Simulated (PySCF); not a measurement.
Gas-phase reaction: 2 H2O + C3H6 (propylene) → HCOOH + 2 CH4

Computed with PySCF and rigid-rotor harmonic-oscillator thermochemistry at 1 bar. The comparison is the NASA 1993 polynomial table, which mixes measured and estimated data. † marks an energy on the PBE0/def2-TZVP geometry and frequencies; other levels use their own. 6-31G* has spherical d functions here. All species are closed-shell singlets. B3LYP is the form with VWN-RPA correlation. For this reaction the table lies outside the span of B3LYP, CCSD(T), M06-2X, MP2, PBE0, r2SCAN, ωB97M-V, ωB97X-V in their largest bases here; which side is off was not settled. The harmonic model lacks anharmonicity and excited electronic states, which grow with temperature; levels with a mode under 35 cm⁻¹ are left out. Internal rotation in C3H6 (propylene), HCOOH is treated as a harmonic vibration of one conformer, which makes the entropy rough.

ΔH° and ΔS° at 298 K: table -64 kJ, -23 J/K; B3LYP/6-31G* -175 kJ, -22 J/K; B3LYP/def2-TZVP† -105 kJ, -21 J/K; BLYP/def2-TZVP† -114 kJ, -21 J/K.

**Question.** With the heat capacities included, give log10 K at 600, 800, 1000, 1200, 1800 K for each.

**Answer.** 
```csv
T (K),table,B3LYP/6-31G*,B3LYP/def2-TZVP†,BLYP/def2-TZVP†
600,4.2,14.0,7.9,8.6
800,2.8,10.0,5.5,6.0
1000,1.9,7.7,4.0,4.5
1200,1.3,6.1,3.1,3.4
1800,0.5,3.4,1.4,1.7
```
Ten kJ in ΔG° is worth 0.87 decades in K at 600 K and 0.29 at 1800 K. Holding ΔH° and ΔS° at their 298 K values would give 0.7 (table), 4.0 (B3LYP/6-31G*), 1.9 (B3LYP/def2-TZVP†) at 1800 K.
